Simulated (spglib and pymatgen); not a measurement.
```
CELL_PARAMETERS angstrom
      4.22612    -2.60941     0.00000
      4.22612     2.60941     0.00000
     -2.75115     0.00000     8.31496
ATOMIC_POSITIONS crystal
  Co 0.29357 0.71371 0.25615
  Co 0.71371 0.29357 0.75615
  P  0.32388 0.92488 0.62508
  P  0.92488 0.32388 0.12508
  O  0.43816 0.68016 0.73050
  O  0.68016 0.43816 0.23050
  O  0.19131 0.80447 0.45535
  O  0.80447 0.19131 0.95535
  O  0.21510 0.07898 0.20105
  O  0.07898 0.21510 0.70105
  O  0.00676 0.58052 0.11383
  O  0.58052 0.00676 0.61383
```

Give the reciprocal lattice vectors (with 2π) and the volume of the Brillouin zone.

rows in 1/Å:
```
 0.7434  -1.2039   0.2460
 0.7434   1.2039   0.2460
 0.0000   0.0000   0.7556
```

Zone volume 1.353 Å⁻³.

How many irreducible k-points remain of a Γ-centred 8×8×4 mesh, with time reversal?

78 of 256.

Structure: Materials Project mp-849770, relaxed with DFT. Analysis: spglib and pymatgen, 0.01 Å.
